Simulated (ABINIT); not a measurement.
# MgSiTe3 (Pm-3m): zone-centre phonons

Aim: the zone-centre modes of MgSiTe3 (Pm-3m).

Program: ABINIT 10.8.3. Level of theory: DFT LDA, scalar-relativistic, plane waves, HGH norm-conserving pseudopotentials. Results are calculated unless marked as measured.

This is a report of a sequence of runs, with most program output left out.

The structure was built from a prototype and need not be the compound's stable phase.

### 1. Starting point

The structure is cubic, space group Pm-3m (No. 221). The conventional cell has a = 4.069 Å, b = 4.069 Å, c = 4.069 Å, α = 90.00°, β = 90.00°, γ = 90.00°. Nearest to Mg lie 12 Te at 2.88 Å. Nearest to Si lie 6 Te at 2.03 Å. Nearest to Te lie 2 Si at 2.03 Å and 8 Te at 2.88 Å and 4 Mg at 2.88 Å. Farther neighbours and most contacts between anions are not listed.

### 2. A first look

A first run with smearing and empty bands tells whether the crystal has a gap, which decides between fixed occupations and smearing later on.

Contents of probe.abi:

```
# ground state
tolvrs 1.0d-08
prtden 1
prtwf 1

# basis, mesh and filling
ecut 30.0
ixc 7
ngkpt 4 4 4
nshiftk 1
shiftk 0.0 0.0 0.0
istwfk *1
occopt 7
tsmear 0.005
nband 19
nstep 100
diemac 9.0
prtebands 0
prtgsr 0

# cell and atoms
acell 3*1.0 Angstrom
rprim 
    4.06864 0.0 0.0
    0.0 4.06864 0.0
    0.0 0.0 4.06864
ntypat 3
znucl 12 14 52
natom 5
typat 1 2 3 3 3
xred 
    0.5 0.5 0.5
    0.0 0.0 0.0
    0.0 0.5 0.0
    0.0 0.0 0.5
    0.5 0.0 0.0
pp_dirpath "./pseudo"
pseudos "Mg.hgh, Si.hgh, Te.hgh"
```

On the command line:

```
$ OMP_NUM_THREADS=1 mpirun -n 4 abinit probe.abi > probe.log
```

Elapsed: 5.8 s, on 4 MPI ranks of Arm Neoverse V1, shared host.

This step gave:

| Quantity | Value |
| --- | --- |
| volume per atom | 13.47 Å³ |
| pressure | 180.4 GPa |
| gap on the k-mesh | 0 eV |

No gap opens on this mesh, so smearing is kept; the printed pressure holds the stress of the finite basis too.

### 3. Rough relaxation

The typed start is rough, so a first relaxation with smearing and loose thresholds takes it towards rest cheaply.

Contents of prerelax.abi:

```
# relaxation
ionmov 2
optcell 2
dilatmx 1.15
chkdilatmx 0
ntime 40
tolmxf 3.0d-04
tolvrs 1.0d-10
prtwf 0
prtden 0
chksymtnons 0

# basis, mesh and filling
ecut 31.0
ecutsm 3.0
ixc 7
ngkpt 4 4 4
nshiftk 1
shiftk 0.0 0.0 0.0
istwfk *1
occopt 7
tsmear 0.005
nband 19
nstep 100
diemac 1000000.0
prtebands 0
prtgsr 0

# cell and atoms
acell 3*1.0 Angstrom
rprim 
    4.06864 0.0 0.0
    0.0 4.06864 0.0
    0.0 0.0 4.06864
ntypat 3
znucl 12 14 52
natom 5
typat 1 2 3 3 3
xred 
    0.5 0.5 0.5
    0.0 0.0 0.0
    0.0 0.5 0.0
    0.0 0.0 0.5
    0.5 0.0 0.0
pp_dirpath "./pseudo"
pseudos "Mg.hgh, Si.hgh, Te.hgh"
```

On the command line:

```
$ OMP_NUM_THREADS=1 mpirun -n 4 abinit prerelax.abi > prerelax.log
```

Wall time 55 s (4 MPI ranks); 3.7 min of CPU time.

Relaxation path:

| step | energy less that of the first step (eV) | largest force (eV/Å) | volume (Å³) |
| --- | --- | --- | --- |
| 1 | 0.0000 | 0.0000 | 67.35 |
| 2 | -20.2316 | 0.0000 | 111.78 |
| 3 | -21.2608 | 0.0000 | 123.64 |
| 4 | -21.6863 | 0.0000 | 136.85 |
| 5 | -21.7143 | 0.0000 | 141.05 |
| 6 | -21.7149 | 0.0000 | 141.77 |

| cell as run | before | after | change |
| --- | --- | --- | --- |
| a (Å) | 4.069 | 5.214 | +28.2 % |
| b (Å) | 4.069 | 5.214 | +28.2 % |
| c (Å) | 4.069 | 5.214 | +28.2 % |
| volume (Å³/atom) | 13.47 | 28.35 | +110.5 % |

Final coordinates:

```xyz
5
Lattice="5.2142 0.0000 0.0000 0.0000 5.2142 0.0000 0.0000 0.0000 5.2142" Properties=species:S:1:pos:R:3 pbc="T T T"
Mg    2.6071    2.6071    2.6071
Si    0.0000    0.0000    0.0000
Te    0.0000    2.6071    0.0000
Te    0.0000    0.0000    2.6071
Te    2.6071    0.0000    0.0000
```

Numbers from this step:

```yaml
volume_per_atom: 28.35 Å³
pressure: 0.01111 GPa
```

The volume changes by +110.5 % in this run and stands +110.5 % from the first cell.

### 4. Rough relaxation

The cell changed much, so the rough relaxation is repeated on a basis made for the new cell.

Edit prerelax.abi of step 3 so:

```diff
@@ -31,5 +31,5 @@
 rprim 
-    4.06864 0.0 0.0
-    0.0 4.06864 0.0
-    0.0 0.0 4.06864
+    5.214240191 0.0 0.0
+    0.0 5.214240191 0.0
+    0.0 0.0 5.214240191
 ntypat 3
```

Run time: 21 s. Hardware: 4 MPI ranks; 85 s of CPU time.

Little changed from the start: no atom moved by 0.005 Å and no cell edge by 0.1 %.

Numbers from this step:

```yaml
pressure: 0.03972 GPa
```

The volume changes by +0.0 % in this run and stands +110.5 % from the first cell.

### 5. Relaxation

The harmonic expansion needs vanishing forces, and a free crystal bears no stress, so cell and atoms are brought to rest. Stress is more sensitive to the basis than forces are: the last 3 Ha under the cutoff are smoothed with ecutsm, and the cutoff is raised above that of the later runs.

Contents of relax.abi:

```
# relaxation
ionmov 2
optcell 2
dilatmx 1.08
ntime 40
tolmxf 1.0d-05
tolvrs 1.0d-14
prtwf 0
prtden 0
chksymtnons 0

# basis, mesh and filling
ecut 38.0
ecutsm 3.0
ixc 7
ngkpt 4 4 4
nshiftk 1
shiftk 0.0 0.0 0.0
istwfk *1
occopt 7
tsmear 0.01
nband 19
nstep 100
diemac 1000000.0
prtebands 0
prtgsr 0

# cell and atoms
acell 3*1.0 Angstrom
rprim 
    5.214240195 0.0 0.0
    0.0 5.214240195 0.0
    0.0 0.0 5.214240195
ntypat 3
znucl 12 14 52
natom 5
typat 1 2 3 3 3
xred 
    0.5 0.5 0.5
    0.0 0.0 0.0
    0.0 0.5 0.0
    0.0 0.0 0.5
    0.5 0.0 0.0
pp_dirpath "./pseudo"
pseudos "Mg.hgh, Si.hgh, Te.hgh"
```

On the command line:

```
$ OMP_NUM_THREADS=1 mpirun -n 4 abinit relax.abi > relax.log
```

Elapsed: 71 s, on 4 MPI ranks.

Little changed from the start: no atom moved by 0.005 Å and no cell edge by 0.1 %.

Numbers from this step:

```
volume per atom : 28.38 Å³
pressure        : 6.76e-5 GPa
```

The volume changes by +0.1 % in this run and stands +110.7 % from the first cell.

### 6. Self-consistent run for the response

The response is built on these wavefunctions, so the potential is converged far more tightly than an energy would need. Smearing stays on, as the first look found no gap above 0.3 eV.

Contents of gs.abi:

```
# ground state
tolvrs 1.0d-16
prtden 1
prtwf 1

# basis, mesh and filling
ecut 30.0
ixc 7
ngkpt 4 4 4
nshiftk 1
shiftk 0.0 0.0 0.0
istwfk *1
occopt 7
tsmear 0.01
nband 19
nstep 100
diemac 1000000.0
prtebands 0
prtgsr 0

# cell and atoms
acell 3*1.0 Angstrom
rprim 
    5.216162184 0.0 0.0
    0.0 5.216162184 0.0
    0.0 0.0 5.216162184
ntypat 3
znucl 12 14 52
natom 5
typat 1 2 3 3 3
xred 
    0.5 0.5 0.5
    0.0 0.0 0.0
    0.0 0.5 0.0
    0.0 0.0 0.5
    0.5 0.0 0.0
pp_dirpath "./pseudo"
pseudos "Mg.hgh, Si.hgh, Te.hgh"
```

On the command line:

```
$ OMP_NUM_THREADS=1 mpirun -n 4 abinit gs.abi > gs.log
```

Wall time 18 s (4 MPI ranks).

This step gave:

- pressure: -0.004964 GPa

The cell stands at -0.0050 GPa, close enough for phonons.

### 7. Linear response at Γ

At q = 0 one unit cell holds all displacements. The response is solved for single atoms along the cell's directions, and symmetry skips those that follow from others. The crystal is treated as a metal, which screens a static field, so no field response is asked.

Contents of dfpt_gamma.abi:

```

# common to the responses
getwfk_filepath "gso_WFK"
kptopt 2
nqpt 1
qpt 0.0 0.0 0.0
asr 0
chneut 0

# displacements
rfphon 1
rfatpol 1 5
rfdir 1 1 1
tolvrs 1.0d-10
prtwf 0

# basis, mesh and filling
ecut 30.0
ixc 7
ngkpt 4 4 4
nshiftk 1
shiftk 0.0 0.0 0.0
istwfk *1
occopt 7
tsmear 0.01
nband 19
nstep 100
diemac 1000000.0
prtebands 0
prtgsr 0

# cell and atoms
acell 3*1.0 Angstrom
rprim 
    5.216162184 0.0 0.0
    0.0 5.216162184 0.0
    0.0 0.0 5.216162184
ntypat 3
znucl 12 14 52
natom 5
typat 1 2 3 3 3
xred 
    0.5 0.5 0.5
    0.0 0.0 0.0
    0.0 0.5 0.0
    0.0 0.0 0.5
    0.5 0.0 0.0
pp_dirpath "./pseudo"
pseudos "Mg.hgh, Si.hgh, Te.hgh"
```

On the command line:

```
$ OMP_NUM_THREADS=1 mpirun -n 4 abinit dfpt_gamma.abi > dfpt_gamma.log
```

Run time: 2 min. Hardware: 4 MPI ranks; 8 min of CPU time.

This step gave:

| Quantity | Value |
| --- | --- |
| largest acoustic frequency at the zone centre before the sum rule | -1.29 cm⁻¹ |
| highest optical zone-centre mode (no LO-TO term) | 188.8 cm⁻¹ |
| lowest optical zone-centre mode | -128.2 cm⁻¹ |

The acoustic modes at Γ come out as far as 1.3 cm⁻¹ from zero, where they should vanish, a small numerical error. The lowest optical mode is imaginary, 128i cm⁻¹, an instability at this level and on this k mesh.

### 8. Modes with the sum rule

anaddb reads the merged derivatives and imposes the acoustic sum rule.

Contents of anaddb.abi:

```
ddb_filepath "gamma_DDB"
output_file "anaddb.abo"
outdata_prefix "anaddb"
asr 1
chneut 1
enunit 2
eivec 1
nph1l 1
qph1l 0.0 0.0 0.0 1.0
```

Contents of mrgddb.in:

```
gamma_DDB
merged
2
dfpt_gammao_DDB
gso_DDB
```

On the command line:

```
$ mrgddb < mrgddb.in > mrgddb.log
$ OMP_NUM_THREADS=1 anaddb anaddb.abi > anaddb.log
```

Run time: 0.5 s. Hardware: 1 thread.

Numbers from this step:

```yaml
lowest_optical_zone_centre_mode: -128.1 cm⁻¹
```

No LO-TO term; unit eigenvectors of the mass-weighted matrix, from anaddb's displacements. Modes at Γ, with each element's share of the kinetic energy (negative means imaginary):

| mode | frequency (cm⁻¹) | symmetry | Mg % | Si % | Te % |
| --- | --- | --- | --- | --- | --- |
| 1 | -128.1 | T1u | 75 | 7 | 18 |
| 2 | -128.1 | T1u | 75 | 7 | 18 |
| 3 | -128.1 | T1u | 75 | 7 | 18 |
| 4 | -87.6 | T2u | 0 | 0 | 100 |
| 5 | -87.6 | T2u | 0 | 0 | 100 |
| 6 | -87.6 | T2u | 0 | 0 | 100 |
| 7 | -75.6 | T1u | 20 | 41 | 39 |
| 8 | -75.6 | T1u | 20 | 41 | 39 |
| 9 | -75.6 | T1u | 20 | 41 | 39 |
| 10 | 0.0 | acoustic | 6 | 6 | 88 |
| 11 | 0.0 | acoustic | 6 | 6 | 88 |
| 12 | 0.0 | acoustic | 6 | 6 | 88 |
| 13 | 188.8 | T1u | 0 | 45 | 55 |
| 14 | 188.8 | T1u | 0 | 45 | 55 |
| 15 | 188.8 | T1u | 0 | 45 | 55 |

Displacements in mode 1 (-128.1 cm⁻¹), the largest set to 1:
```
Mg1  0.00  0.00  1.00
Si2  0.00  0.00  0.29
Te3  0.00  0.00 -0.15
Te4  0.00  0.00  0.04
Te5  0.00  0.00 -0.15
```

Displacements in mode 13 (188.8 cm⁻¹), the largest set to 1:
```
Mg1  0.00  0.00 -0.03
Si2  0.00  0.00  1.00
Te3  0.00  0.00  0.13
Te4  0.00  0.00 -0.48
Te5  0.00  0.00  0.13
```

The rule moves no optical mode by more than 0.1 cm⁻¹.

### 9. What came out

| Item | Value |
| --- | --- |
| space group after relaxation | Pm-3m |
| volume per atom | 28.4 Å³ |
| highest optical zone-centre mode (no LO-TO term) | 188.8 cm⁻¹ |
| lowest optical zone-centre mode | -128.1 cm⁻¹ |
| imaginary optical modes at the zone centre (no q mesh in this session) | yes |

**Reading.** At the LDA level the optical modes of MgSiTe3 (Pm-3m) at the zone centre run from 128i to 189 cm⁻¹, so the structure is a saddle point, with 9 modes beyond 10i cm⁻¹ there. These are harmonic frequencies at zero temperature: anharmonic shifts and linewidths and thermal expansion are left out. Spin-orbit coupling is left out, which can matter for the heavy elements here. The HGH files keep few electrons and have no core correction, which is cheap but rough for Mg. In a metal the frequencies hang on the k mesh and the smearing, most of all near Kohn anomalies. The structure is a hypothetical one, built on a prototype.

[Host names and launcher messages were left out of these logs when they were recorded.]

[Logs are printed without paths, hosts, clocks, repeated set-up lines and the standing remarks that a program may print on its own settings, such as how far it seeks lower states.]

[Hosts, paths, dates, database ids (printed as entryN), source tags and the programs' standing remarks are cut or masked in the printed files.]
